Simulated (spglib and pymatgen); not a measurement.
Space group P4/mbm (No. 127); a = b = 7.4801 Å, c = 4.3833 Å, α = β = γ = 90.00°

```
atom  site  symmetry       x       y       z
----  ----  --------  ------  ------  ------
Ce      4h      m.2m  0.1790  0.3210  0.5000
Mg      2a     4/m..  0.0000  0.0000  0.0000
Ge      4g      m.2m  0.3800  0.1200  0.0000
```

Question: List all atoms of the conventional cell.

Answer: 10 atoms, in fractional coordinates:

```tsv
atom	x	y	z
Ce	0.1790	0.3210	0.5000
Ce	0.3210	0.8210	0.5000
Ce	0.6790	0.1790	0.5000
Ce	0.8210	0.6790	0.5000
Mg	0.0000	0.0000	0.0000
Mg	0.5000	0.5000	0.0000
Ge	0.1200	0.6200	0.0000
Ge	0.3800	0.1200	0.0000
Ge	0.6200	0.8800	0.0000
Ge	0.8800	0.3800	0.0000
```

Structure: Materials Project mp-22511, relaxed with DFT. By spglib and pymatgen, symprec 0.01 Å.
